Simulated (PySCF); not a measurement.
AlF, SMILES [F][Al] (connectivity only; charge and spin as stated), neutral, multiplicity 1. Geometry optimised at PBE0-D3(BJ)/def2-TZVPD.

TDA-LC-ωPBE/def2-TZVPD (PySCF) puts the lowest singlet excitations at 5.62, 5.62, 6.92, 7.50, 8.31, 8.31 eV and the lowest triplet (TDA) at 2.91 eV.

Problem. What are the lowest singlet roots from EOM-CCSD/aug-cc-pVDZ run with PySCF? (The exact figures need the calculation; the answer reports its results.)

Solution. 5.50, 5.50, 6.79, 7.26, 7.95, 7.95 eV; triplets 3.26, 3.26, 5.59 eV. S1 differs by -0.12 eV (second minus first; roots are paired by order, and the bases may differ).
